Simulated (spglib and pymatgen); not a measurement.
**HfCuGe in Pnma**

Space group Pnma (No. 62); a = 6.427 Å, b = 3.914 Å, c = 7.305 Å, α = 90.00°, β = 90.00°, γ = 90.00°

```json
[
 {"atom": "Hf", "site": "4c", "symmetry": ".m.", "x": "0.0119", "y": "0.2500", "z": "0.8088"},
 {"atom": "Cu", "site": "4c", "symmetry": ".m.", "x": "0.1656", "y": "0.2500", "z": "0.4255"},
 {"atom": "Ge", "site": "4c", "symmetry": ".m.", "x": "0.2768", "y": "0.2500", "z": "0.1046"}
]
```

Q: Generate every atomic position in the conventional cell.

A: 12 atoms, in fractional coordinates:

| atom | x | y | z |
|---|---|---|---|
| Hf | 0.0119 | 0.2500 | 0.8088 |
| Hf | 0.4881 | 0.7500 | 0.3088 |
| Hf | 0.5119 | 0.2500 | 0.6912 |
| Hf | 0.9881 | 0.7500 | 0.1912 |
| Cu | 0.1656 | 0.2500 | 0.4255 |
| Cu | 0.3344 | 0.7500 | 0.9255 |
| Cu | 0.6656 | 0.2500 | 0.0745 |
| Cu | 0.8344 | 0.7500 | 0.5745 |
| Ge | 0.2232 | 0.7500 | 0.6046 |
| Ge | 0.2768 | 0.2500 | 0.1046 |
| Ge | 0.7232 | 0.7500 | 0.8954 |
| Ge | 0.7768 | 0.2500 | 0.3954 |

Structure: Materials Project mp-1095504, relaxed with DFT. Worked out with spglib and pymatgen to 0.01 Å.
